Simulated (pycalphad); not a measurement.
Computed with pycalphad from the COST 507 light-alloy database (1999), at 1 atm. The data set is of 1999 and partly superseded. Phase fractions are per mole of atoms.

Question: Give the equilibrium state of Sn-0.5346Al (wt.%) at 300 K.

Answer: 
```
T = 300.00 K, P = 101325 Pa, N = 1 mol of atoms
G = -15196 J/mol, H = 54 J/mol, S = 50.83 J/(mol K)  (SER reference)
chemical potentials (J/mol): Sn -15355, Al -8490
phase             fraction      x(Sn)      x(Al)
BCT_A5              0.9771     0.9998   0.000191
FCC_A1              0.0229   1.08e-08     1.0000
```

Question: Give the equilibrium state of Sn-0.5346Al (wt.%) at 510 K.

Answer: 
```
T = 510.00 K, P = 101325 Pa, N = 1 mol of atoms
G = -27723 J/mol, H = 13502 J/mol, S = 80.83 J/(mol K)  (SER reference)
chemical potentials (J/mol): Sn -28000, Al -15997
phase             fraction      x(Sn)      x(Al)
LIQUID              0.9985     0.9784     0.0216
FCC_A1              0.0015   4.58e-05     1.0000
```

FCC_A1 is fcc; BCT_A5 is bct (Sn).
